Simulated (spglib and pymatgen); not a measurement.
A powder of Sr2MnClO3 is tetragonal.

Simulated powder pattern, Cu Kα, λ = 1.54184 Å (kinematic, ideal powder, no thermal factors, no anomalous dispersion; the 18 strongest lines at most, above 1 %, up to 2θ = 90°):

| 2θ (°) | I/Imax (%) |
|---|---|
| 5.94 | 23 |
| 11.90 | 21 |
| 23.46 | 10 |
| 29.03 | 29 |
| 32.29 | 88 |
| 33.20 | 100 |
| 37.96 | 23 |
| 40.58 | 26 |
| 42.53 | 11 |
| 46.31 | 48 |
| 54.39 | 12 |
| 54.62 | 12 |
| 55.59 | 10 |
| 58.16 | 38 |
| 64.68 | 12 |
| 67.57 | 14 |
| 74.35 | 9.9 |
| 76.88 | 14 |

Task: Assign Miller indices and find the cell.

Result: Centring P, a = 3.9212 Å, b = 3.9212 Å, c = 14.8781 Å, α = 90.00°, β = 90.00°, γ = 90.00°. Lines: 5.94° (001), 11.90° (002), 23.46° (101), 29.03° (103), 32.29° (110), 33.20° (104), 37.96° (105), 40.58° (114), 42.53° (007), 46.31° (200), 54.39° (117), 54.62° (108), 55.59° (213), 58.16° (214), 64.68° (207), 67.57° (220), 74.35° (218), 76.88° (310). The structure behind the pattern has space group P4/nmm, origin choice 1 (No. 129); the lines alone need not fix it.

The structure is the DFT-relaxed one (GGA, GGA+U or r2SCAN) of Materials Project entry mp-542187. Worked out with spglib and pymatgen to 0.01 Å.
